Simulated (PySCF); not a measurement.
Ligand exchange on a metal centre used in film growth or etching (W Cl-CH3). All species are isolated molecules in the gas phase. One relaxed conformer stands for each flexible species; it need not be the lowest.

All values below come from PBE-D3(BJ)/def2-TZVP // PBE-D3(BJ)/def2-SVP (PySCF 2.14.0). 

```tsv
species	HOMO–LUMO gap (eV)	coordination number	HOMO (eV)	charge on the central atom (Mulliken) (e)
1 of 6 Cl replaced by CH3 ([W(Cl)5(CH3)])	[?]	6	-7.08	0.86
3 of 6 Cl replaced by CH3 ([W(Cl)3(CH3)3])	2.60	6	-7.11	0.83
4 of 6 Cl replaced by CH3 ([W(Cl)2(CH3)4])	2.15	6	-6.64	[?]
5 of 6 Cl replaced by CH3	[?]	[?]	-6.32	0.82
```

Question: What belongs in the gaps?

Answer: 
- 1 of 6 Cl replaced by CH3 ([W(Cl)5(CH3)]), HOMO–LUMO gap (eV): 1.61
- 4 of 6 Cl replaced by CH3 ([W(Cl)2(CH3)4]), charge on the central atom (Mulliken) (e): 0.84
- 5 of 6 Cl replaced by CH3, HOMO–LUMO gap (eV): 2.66
- 5 of 6 Cl replaced by CH3, coordination number: 6
